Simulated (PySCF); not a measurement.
Gas-phase reaction: 2 GeH2 + Si2H5 + 3 H = 2 H3SiGeH3

Method: PySCF energies plus ideal-gas RRHO corrections (1 bar). † marks an energy on the PBE0/def2-TZVP geometry and frequencies; other levels use their own. MP2 freezes the core. 6-31G* has spherical d functions here. Open shells (unrestricted): Si2H5 (multiplicity 2), H (multiplicity 2); the rest are closed-shell singlets. Ge: all electrons, no relativistic terms. GeH2, Si2H5: computed as isolated molecules; such fragments, hydroxides, amides, oligomers or adducts are transient or little studied in the gas. MP2 isn't extrapolated to the basis-set limit.

HF/def2-TZVP† gives ΔH°(298 K) = -940 kJ.

Task: What do HF/6-31G*, MP2/def2-SVP†, PBE0/def2-QZVP† give?

Result: HF/6-31G*: -933 kJ; MP2/def2-SVP†: -1121 kJ; PBE0/def2-QZVP†: -1142 kJ. For scale, ΔH°(298 K) is -940 kJ at this level, -1154 kJ at ωB97M-V/def2-TZVP†, and runs from -1277 to -933 kJ over the 20 levels computed.
